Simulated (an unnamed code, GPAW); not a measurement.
# A C8 chain between two Sn chains: relaxation, then transmission at several levels, part 3 of 4

Wanted: T(E) of a C8 chain between two Sn chains at a relaxed geometry in two programs, beside the unrelaxed structure.

GPAW 26.7.0 and the unnamed code; unnamed-code plane waves; relaxation of the junction with the lead ends held (the session's first sound run).

So far, transmission at the Fermi level (one spin): step 3 (plane waves, PBE) 0.768.

**4. Double-zeta polarised basis**

Localised orbitals split the wire into layers that couple to their neighbours alone, which is what the Green's function method needs; double zeta with polarisation is the usual level for numbers.

This step: GPAW LCAO, PAW setups; Landauer transmission from Green's functions with principal layers (ASE), zero bias (GPAW 26.7.0).

Contents of run.py:

```python
import json
import numpy as np
from ase import Atoms
from ase.transport.calculators import TransportCalculator
from gpaw import GPAW, FermiDirac
from gpaw.lcao.tools import get_lcao_hamiltonian
from scipy.linalg import eigh

# The junction with lead layers at both ends, along the third cell vector
device = Atoms(
    ['Sn', 'Sn', 'Sn', 'Sn', 'Sn', 'Sn', 'C', 'C', 'C', 'C', 'C', 'C', 'C', 'C', 'Sn', 'Sn', 'Sn', 'Sn', 'Sn', 'Sn'],
    positions=[
        [4.50000, 4.50000, 1.37500],
        [4.50000, 4.50000, 4.12500],
        [4.50000, 4.50000, 6.87500],
        [4.50000, 4.50000, 9.62500],
        [3.91453, 4.48108, 12.39660],
        [5.43581, 4.50766, 15.11498],
        [4.48822, 4.50298, 17.03316],
        [4.45107, 4.50408, 18.29388],
        [4.40957, 4.50653, 19.63137],
        [4.39489, 4.50424, 20.88698],
        [4.39655, 4.50698, 22.21784],
        [4.40881, 4.50469, 23.47348],
        [4.45175, 4.50061, 24.81089],
        [4.48973, 4.49469, 26.07149],
        [5.42832, 4.40023, 27.99146],
        [3.92113, 4.56613, 30.71475],
        [4.50000, 4.50000, 33.48880],
        [4.50000, 4.50000, 36.23880],
        [4.50000, 4.50000, 38.98880],
        [4.50000, 4.50000, 41.73880]],
    cell=[[9.0, 0.0, 0.0], [0.0, 9.0, 0.0], [0.0, 0.0, 43.1138]],
    pbc=True)

# One principal layer of the lead: the first 3 atoms of the device
lead = Atoms(
    ['Sn', 'Sn', 'Sn'],
    positions=[
        [4.50000, 4.50000, 1.37500],
        [4.50000, 4.50000, 4.12500],
        [4.50000, 4.50000, 6.87500]],
    cell=[[9.0, 0.0, 0.0], [0.0, 9.0, 0.0], [0.0, 0.0, 8.25]],
    pbc=True)

settings = dict(mode='lcao', basis='dzp', xc='PBE', h=0.2,
                occupations=FermiDirac(0.1), maxiter=250,
                mixer=dict(beta=0.1, nmaxold=8, weight=100.0),
                convergence=dict(density=0.0001))
energies = np.arange(-2, 2 + 1e-9, 0.025)
eta = 0.0001
n1, n2 = 1, 1
# k and -k transmit alike, so half of the mesh across the current serves
mesh = [(i, j) for i in range(n1) for j in range(n2) if (i, j) <= (-i % n1, -j % n2)]
weights = np.array([1 if (i, j) == (-i % n1, -j % n2) else 2 for i, j in mesh]) / (n1 * n2)


def ground_state(atoms, size, txt):
    atoms.calc = GPAW(kpts={'size': size, 'gamma': True}, symmetry={'tolerance': 1e-3}, txt=txt, **settings)
    atoms.get_potential_energy()
    return atoms.calc.get_fermi_level()


def blocks(atoms, fermi, points, nz, cells):
    """H - E_F S and S between cell 0 and the cells above it, at each point across the current."""
    kz = np.arange(nz) / nz
    calc = atoms.calc.fixed_density(kpts=[(*k, z) for k in points for z in kz], symmetry='off', txt=None)
    H, S = get_lcao_hamiltonian(calc)
    H = (H - fermi * S).reshape(len(H), len(points), nz, *S.shape[1:])
    S = S.reshape(H.shape[1:])
    phases = [np.exp(-2j * np.pi * kz * R) / nz for R in cells]
    return [(np.einsum('skzij,z->ksij', H, p), np.einsum('kzij,z->kij', S, p)) for p in phases]


def pair(a, b):
    return np.block([[a, b], [b.T.conj(), a]])


def count_channels(h, s, cells, nk=240):
    """Half the number of times that the lead's bands cross each energy, unfolded to its shortest repeat."""
    b = len(h) // cells
    bands = []
    for k in (np.arange(nk + 1) + 0.5) / nk:
        hk, sk = h[:b, :b].copy(), s[:b, :b].copy()
        for R in range(1, cells):
            phase, block = np.exp(2j * np.pi * k * R), slice(R * b, (R + 1) * b)
            hk += h[:b, block] * phase + (h[:b, block] * phase).T.conj()
            sk += s[:b, block] * phase + (s[:b, block] * phase).T.conj()
        w, u = eigh(sk)
        x = u[:, w > 1e-5] / w[w > 1e-5]**0.5  # drop near-dependent combinations
        bands.append(np.r_[eigh(x.T.conj() @ hk @ x, eigvals_only=True), [1e9] * (w <= 1e-5).sum()])
    below = np.array(bands)[:, :, None] < energies
    return (below[1:] != below[:-1]).sum((0, 1)) / 2


fermi_lead = ground_state(lead, (1, 1, 14), 'lead.txt')
fermi_device = ground_state(device, (1, 1, 2), 'device.txt')
T, channels, eigen, tail, misfit, shifts = [], [], [], 0.0, 0.0, []
for first in range(0, len(mesh), 277):
    points = [(i / n1, j / n2) for i, j in mesh[first:first + 277]]
    (H0k, S0k), (H1k, S1k), (H2k, _) = blocks(lead, fermi_lead, points, 5, range(3))
    [(Hk, Sk)] = blocks(device, fermi_device, points, 2, [0])
    tail = max(tail, abs(H2k).max())
    for H0, S0, H1, S1, H, S in zip(H0k, S0k, H1k, S1k, Hk, Sk):
        n = len(S0)
        # Shift the lead onto the potential of the device's first layer
        shift = ((H[:, 0, 0] - H0[:, 0, 0]) / S0[0, 0]).real.mean()
        shifts.append(shift)
        misfit = max(misfit, abs(H[:, :n, :n] - H0 - shift * S0).max())
        Tk, Ck, Ek = [], [], []
        for s in range(len(H)):
            t = s % len(H0)  # a lead without moments serves both spins
            h1, s1 = pair(H0[t] + shift * S0, H1[t] + shift * S1), pair(S0, S1)
            leads = dict(h1=h1, s1=s1, energies=energies, eta=eta, eta1=eta, eta2=eta)
            calc = TransportCalculator(h=H[s], s=S, eigenchannels=3, **leads)
            Tk.append(calc.get_transmission())
            Ek.append(np.sort(calc.eigenchannels_ne, axis=0)[::-1])
            Ck.append(count_channels(h1, s1, 6))
        T.append(Tk)
        channels.append(Ck)
        eigen.append(Ek)
T, channels = np.array(T), np.array(channels)
mean, open_channels = np.einsum('kse,k->se', T, weights), np.einsum('kse,k->se', channels, weights)

print(f'basis functions: device {len(S)}, principal layer {n}')
print(f'Fermi level: lead {fermi_lead:.4f} eV, device {fermi_device:.4f} eV; lead shifted by {np.mean(shifts):.4f} eV')
print(f'largest coupling past the next layer {tail:.2e} eV, largest misfit of the first layer {misfit:.3f} eV')
print('  E-E_F (eV)   ' + 'T (one spin)  channels')
for e, t, c in zip(energies, mean.T, open_channels.T):
    print(f'{e:10.3f}  ', *[f'{x:11.4e}' for x in t], *[f'{x:9.4f}' for x in c])

kT = 8.617333e-5 * 300
fine = np.linspace(energies[0], energies[-1], 4001)
both = np.exp(np.interp(fine, energies, np.log(np.maximum(mean.sum(0) * 2 / len(mean), 1e-30))))
fermi = lambda mu: 1 / (1 + np.exp(np.clip((fine - mu) / kT, -200, 200)))
slope = fermi(0) * (1 - fermi(0)) / kT
G = np.trapezoid(both * slope, fine) / 2
seebeck = -np.trapezoid(both * slope * fine, fine) / (2 * G * 300) * 1e6
print(f'conductance at 300 K: {G:.5g} G0 a cell; thermopower {seebeck:.4g} uV/K')
bias = [0.1, 0.2, 0.5, 1.0, 1.5, 2.0]
current = [38.74 * np.trapezoid(both * (fermi(V / 2) - fermi(-V / 2)), fine) for V in bias]
for V, I in zip(bias, current):
    print(f'current from the zero-bias T(E) at {V} V: {I:.5g} uA')
zero = abs(energies).argmin()
json.dump(dict(energies=energies.tolist(), T=mean.tolist(), channels=open_channels.tolist(), G=G, seebeck=seebeck,
               bias=bias, current=current, tail=tail, misfit=misfit, shift=np.mean(shifts), n_device=len(S), n_lead=n,
               fermi=[fermi_lead, fermi_device], energy=device.get_potential_energy(),
               moments=device.get_magnetic_moments().tolist(), mesh=mesh, weights=weights.tolist(),
               T_k=T[:, :, zero].tolist(), eigen=np.array(eigen[0]).tolist()), open('result.json', 'w'))
```

On the command line:

```bash
OMP_NUM_THREADS=1 OPENBLAS_NUM_THREADS=1 python run.py
```

Output:

```text
basis functions: device 380, principal layer 69
Fermi level: lead -2.9469 eV, device -3.0927 eV; lead shifted by 0.0279 eV
largest coupling past the next layer 3.84e-07 eV, largest misfit of the first layer 0.034 eV
  E-E_F (eV)   T (one spin)  [channel counts left out]
    -2.000    1.5194e-02
    -1.975    1.6720e-02
    -1.950    1.8502e-02
    -1.925    2.0598e-02
    -1.900    2.3082e-02
    -1.875    2.6051e-02
    -1.850    2.9630e-02
    -1.825    3.3990e-02
    -1.800    3.9359e-02
    -1.775    4.6053e-02
    -1.750    5.4514e-02
    -1.725    6.5376e-02
    -1.700    7.9562e-02
    -1.675    9.8451e-02
    -1.650    1.2414e-01
    -1.625    1.5989e-01
[...]
1.825    1.1972e+00
     1.850    1.1560e+00
     1.875    1.1190e+00
     1.900    1.0893e+00
     1.925    1.0695e+00
     1.950    1.0618e+00
     1.975    1.0675e+00
     2.000    1.0869e+00
conductance at 300 K: 0.81479 G0 a cell; thermopower -9.747 uV/K
current from the zero-bias T(E) at 0.1 V: 6.3037 uA
current from the zero-bias T(E) at 0.2 V: 12.554 uA
current from the zero-bias T(E) at 0.5 V: 30.68 uA
current from the zero-bias T(E) at 1.0 V: 59.269 uA
current from the zero-bias T(E) at 1.5 V: 86.824 uA
current from the zero-bias T(E) at 2.0 V: 111.09 uA
```

This step gave:

```
conductance                                    : 0.8148 G₀
thermopower                                    : -9.747 μV/K
largest coupling past the next principal layer : 3.84e-7 eV
largest misfit of the first principal layer    : 0.03428 eV
shift that aligns the lead                     : 0.02791 eV
basis functions of the junction                : 380
basis functions of a principal layer           : 69
transmission at the Fermi level (one spin)     : 0.8183
```

One spin. The transmission, zone mean by energy, zero at the Fermi level:

```
energy (eV)  transmission, zone mean
     -2.000                   0.0152
     -1.900                   0.0231
     -1.800                   0.0394
     -1.700                   0.0796
     -1.600                    0.211
     -1.500                    0.744
     -1.450                    0.996
     -1.400                    0.714
     -1.300                    0.269
     -1.200                    0.141
     -1.100                   0.0967
     -1.000                   0.0792
     -0.900                   0.0760
     -0.800                   0.0935
     -0.700                    0.205
     -0.600                    0.241
     -0.500                    0.289
     -0.400                    0.353
     -0.300                    0.441
     -0.200                    0.559
     -0.100                    0.695
      0.000                    0.818
      0.100                    0.912
      0.200                    0.984
      0.300                     1.05
      0.400                     1.11
      0.500                     1.16
      0.600                     1.19
      0.700                     1.20
      0.800                     1.19
      0.900                     1.15
      1.000                     1.09
      1.100                     1.04
      1.200                     1.01
      1.300                     1.02
      1.400                     1.08
      1.500                     1.18
      1.600                     1.30
      1.675                     1.35
      1.700                     1.35
      1.800                     1.24
      1.900                     1.09
      2.000                     1.09
```

Not self-consistent under bias; the bias window is split evenly. Current through one cell, from the zero-bias transmission against bias:

```
bias (V)  current through one cell, from the zero-bias transmission (μA)
   0.100                                                            6.30
   0.200                                                            12.6
   0.500                                                            30.7
   1.000                                                            59.3
   1.500                                                            86.8
   2.000                                                             111
```

Transmission of the three most open eigenchannels against energy, zero at the Fermi level:

```
energy (eV)  channel 1  channel 2  channel 3
     -2.000     0.0152          0          0
     -1.900     0.0231          0          0
     -1.800     0.0394          0          0
     -1.700     0.0796          0          0
     -1.600      0.211          0          0
     -1.500      0.744          0          0
     -1.400      0.714          0          0
     -1.300      0.269          0          0
     -1.200      0.141          0          0
     -1.100     0.0967          0          0
     -1.000     0.0792          0          0
     -0.900     0.0760          0          0
     -0.800     0.0935    2.0e-10          0
     -0.700      0.199    0.00608     3.4e-9
     -0.600      0.225     0.0157     5.7e-9
     -0.500      0.251     0.0376     8.6e-9
     -0.400      0.273     0.0799     1.2e-8
     -0.300      0.289      0.151     1.6e-8
     -0.200      0.302      0.257     2.1e-8
     -0.100      0.386      0.309     2.7e-8
      0.000      0.508      0.310     3.4e-8
      0.100      0.609      0.303     4.1e-8
      0.200      0.694      0.290     4.8e-8
      0.300      0.773      0.277     5.6e-8
      0.400      0.845      0.268     6.2e-8
      0.500      0.897      0.265     6.8e-8
      0.600      0.923      0.270     7.3e-8
      0.700      0.921      0.283     7.8e-8
      0.800      0.887      0.304     8.2e-8
      0.900      0.819      0.332     8.6e-8
      1.000      0.722      0.370     8.9e-8
      1.100      0.617      0.419     9.2e-8
      1.200      0.523      0.483     9.4e-8
      1.300      0.569      0.448     9.7e-8
      1.400      0.682      0.394     9.9e-8
      1.500      0.823      0.360     1.0e-7
      1.600      0.957      0.346     1.0e-7
      1.700      0.990      0.357     1.0e-7
      1.800      0.837      0.402     1.1e-7
      1.900      0.582      0.507     1.1e-7
      2.000      0.722      0.364     1.2e-7
```

At the Fermi level T is 0.818 against 0.768 in plane waves. Couplings past the next layer reach 3.8e-7 eV, small enough to drop; the matrix elements of the cell's first layer differ from the bulk lead's by up to 0.034 eV. That layer keeps its own values in the calculation, and only beyond it is the lead taken as perfect. The Fermi levels of lead and junction count from different zeros of potential, one for each periodic cell; with both set to zero, the small remaining shift is what aligns them. By hand: G = 0.8148 × 77.48 μS = 63.1 μS, a resistance of 15.8 kΩ; at 0.1 V a linear junction would pass 6.31 μA, and the integral over the bias window gives 6.30 μA. Mott's formula, S = -(π²/3)(k_B²T/e) d ln T/dE, has the prefactor 7.33 μV/K·eV at 300 K; T = 0.7901 at -0.025 eV and 0.8445 at 0.025 eV give a slope of 1.33 per eV and S = -9.75 μV/K, beside -9.75 μV/K from the thermal integral, which interpolates the same grid.

**5. GPAW, szp: basis = "szp(dzp)"**

One radial function a shell plus polarisation makes the matrices smaller; the question is what that costs.

run.py: that of step 4 with these lines changed.

```diff
@@ -45,3 +45,3 @@
 
-settings = dict(mode='lcao', basis='dzp', xc='PBE', h=0.2,
+settings = dict(mode='lcao', basis='szp(dzp)', xc='PBE', h=0.2,
                 occupations=FermiDirac(0.1), maxiter=250,
```

Output:

```text
basis functions: device 240, principal layer 42
Fermi level: lead -3.2113 eV, device -3.6317 eV; lead shifted by 0.0241 eV
largest coupling past the next layer 3.63e-07 eV, largest misfit of the first layer 0.032 eV
  E-E_F (eV)   T (one spin)  channels
    -2.000    1.6807e-02    1.0000
    -1.975    1.9420e-02    1.0000
    -1.950    2.2646e-02    1.0000
[...]
1.975    1.1920e+00    3.0000
     2.000    1.1125e+00    3.0000
conductance at 300 K: 0.79756 G0 a cell; thermopower -14.11 uV/K
current from the zero-bias T(E) at 0.1 V: 6.1709 uA
current from the zero-bias T(E) at 0.2 V: 12.293 uA
current from the zero-bias T(E) at 0.5 V: 30.151 uA
current from the zero-bias T(E) at 1.0 V: 59.14 uA
current from the zero-bias T(E) at 1.5 V: 88.456 uA
current from the zero-bias T(E) at 2.0 V: 117.72 uA
```

This step gave:

```
conductance                                    : 0.7976 G₀
thermopower                                    : -14.11 μV/K
largest coupling past the next principal layer : 3.63e-7 eV
largest misfit of the first principal layer    : 0.03171 eV
shift that aligns the lead                     : 0.02412 eV
basis functions of the junction                : 240
basis functions of a principal layer           : 42
transmission at the Fermi level (one spin)     : 0.8010
```

The conductance, 0.798 G₀, lies 2.1 % below that of the dzp run.

**6. Minimal basis**

The minimal basis is the cheapest rung: no second zeta and no polarisation.

run.py: that of step 5 with these lines changed.

```diff
@@ -45,3 +45,3 @@
 
-settings = dict(mode='lcao', basis='szp(dzp)', xc='PBE', h=0.2,
+settings = dict(mode='lcao', basis='sz(dzp)', xc='PBE', h=0.2,
                 occupations=FermiDirac(0.1), maxiter=250,
```

Output:

```text
basis functions: device 140, principal layer 27
Fermi level: lead -3.0929 eV, device -3.6314 eV; lead shifted by 0.0348 eV
largest coupling past the next layer 4.07e-07 eV, largest misfit of the first layer 0.040 eV
  E-E_F (eV)   T (one spin)  [channel counts left out]
    -2.000    3.3814e-02
    -1.975    4.3339e-02
    -1.950    5.6967e-02
[...]
1.975    1.2281e+00
     2.000    1.1535e+00
conductance at 300 K: 0.75862 G0 a cell; thermopower -16.15 uV/K
current from the zero-bias T(E) at 0.1 V: 5.871 uA
current from the zero-bias T(E) at 0.2 V: 11.705 uA
current from the zero-bias T(E) at 0.5 V: 28.839 uA
current from the zero-bias T(E) at 1.0 V: 57.111 uA
current from the zero-bias T(E) at 1.5 V: 86.262 uA
current from the zero-bias T(E) at 2.0 V: 116.6 uA
```

This step gave:

```
conductance                                    : 0.7586 G₀
thermopower                                    : -16.15 μV/K
largest coupling past the next principal layer : 4.07e-7 eV
largest misfit of the first principal layer    : 0.04033 eV
shift that aligns the lead                     : 0.03475 eV
basis functions of the junction                : 140
basis functions of a principal layer           : 27
transmission at the Fermi level (one spin)     : 0.7614
```

The conductance, 0.759 G₀, lies 6.9 % below that of the dzp run.

(Continued in part 4 of 4.)

[Logs are printed without paths, hosts, clocks, repeated set-up lines and the standing remarks that a program may print on its own settings, such as how far it seeks lower states.]

[Hosts, paths, dates, database ids (printed as entryN), source tags and the programs' standing remarks are cut or masked in the printed files.]
